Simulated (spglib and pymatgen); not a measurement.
Simulated powder pattern, Co Kα, λ = 1.79026 Å (kinematic, ideal powder, no thermal factors, no anomalous dispersion; the 14 strongest lines at most, above 1 %, up to 2θ = 90°):

```json
[
 {"2θ (°)": "23.93", "I/Imax (%)": "100"},
 {"2θ (°)": "31.58", "I/Imax (%)": "52"},
 {"2θ (°)": "39.70", "I/Imax (%)": "25"},
 {"2θ (°)": "40.32", "I/Imax (%)": "24"},
 {"2θ (°)": "42.94", "I/Imax (%)": "11"},
 {"2θ (°)": "43.24", "I/Imax (%)": "16"},
 {"2θ (°)": "48.99", "I/Imax (%)": "11"},
 {"2θ (°)": "51.84", "I/Imax (%)": "12"},
 {"2θ (°)": "58.49", "I/Imax (%)": "7.4"},
 {"2θ (°)": "61.30", "I/Imax (%)": "6.5"},
 {"2θ (°)": "63.94", "I/Imax (%)": "14"},
 {"2θ (°)": "64.61", "I/Imax (%)": "18"},
 {"2θ (°)": "65.95", "I/Imax (%)": "11"},
 {"2θ (°)": "81.16", "I/Imax (%)": "7.3"}
]
```

### Question
To which candidate does the pattern belong?
(A) NaF, Fm-3m (No. 225), a = b = c = 4.5718 Å, α = β = γ = 90.00°
(B) KF, Fm-3m (No. 225), a = b = c = 5.3088 Å, α = β = γ = 90.00°
(C) PdF4, Fdd2 (No. 43), a = 9.1943 Å, b = 9.4158 Å, c = 5.7236 Å, α = β = γ = 90.00°
(D) GePd5, C2/m (No. 12), a = 5.5414 Å, b = 7.7212 Å, c = 8.4933 Å, α = γ = 90.00°, β = 97.99°

### Answer
C, PdF4, Fdd2 (No. 43), a = 9.1943 Å, b = 9.4158 Å, c = 5.7236 Å, α = β = γ = 90.00°

Other candidates: GePd5, DFT-relaxed, Materials Project mp-1103057; NaF, DFT-relaxed, Materials Project mp-682; KF, DFT-relaxed, Materials Project mp-463.

Coordinates from mp-13868 of the Materials Project (computed, not measured). Worked out with spglib and pymatgen to 0.01 Å.
